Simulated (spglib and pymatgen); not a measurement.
Space group R-3m, hexagonal axes (No. 166); a = 3.8212 Å, b = 3.8212 Å, c = 18.7710 Å, α = 90.00°, β = 90.00°, γ = 120.00°

```tsv
atom	site	symmetry	x	y	z
Ba	3a	-3m	0.0000	0.0000	0.0000
Sr	3b	-3m	0.0000	0.0000	0.5000
O	6c	3m	0.0000	0.0000	0.2445
```

Question: What layers does a cut along (100) meet, and what is the surface unit cell?

Answer: Surface mesh 3.821 Å × 18.771 Å, angle 90.0°, area 71.73 Å². The stacking repeats (up to a lateral shift) every 1.103 Å. Layers (atoms within 0.1 Å grouped), per mesh:

```json
[
 {"layer": "1", "height (Å)": "0.00", "atoms": "Sr Ba O2", "formal charge": "0", "gap to next (Å)": "1.10"}
]
```

With formal charges Ba +2, Sr +2, O -2: every layer is neutral, Tasker type I (non-polar).

Structure: Materials Project mp-1227311, relaxed with DFT. (spglib and pymatgen; tolerance 0.01 Å.)
